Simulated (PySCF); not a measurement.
Gas-phase reaction: 2 AsH₃ + N₂ = As₂ + 2 NH₃

Method: PySCF energies plus ideal-gas RRHO corrections (1 bar). † marks an energy on the PBE0/def2-TZVP geometry and frequencies; other levels use their own. 6-31G* has spherical d functions here. All species are closed-shell singlets. B3LYP is the form with VWN-RPA correlation. As: all electrons, no relativistic terms. The harmonic model lacks anharmonicity and excited electronic states, which grow with temperature; levels with a mode under 35 cm⁻¹ are left out.

| level | ΔE electronic, kJ | ΔH°(298 K), kJ | ΔS°(298 K), J/K | ΔG°(800 K), kJ |
|---|---|---|---|---|
| B3LYP/6-31G* | -29 | 25 | -12 | 37 |
| HF/6-31G* | 43 | 100 | -12 | 111 |
| PBE/def2-TZVP† | -75 | -20 | -12 | -9 |
| PBE0/def2-QZVP† | -87 | -33 | -12 | -21 |
| PBE0/def2-TZVP | -69 | -15 | -12 | -4 |
ΔH° is lowest at PBE0/def2-QZVP† and highest at HF/6-31G*. No reference value is set beside these.
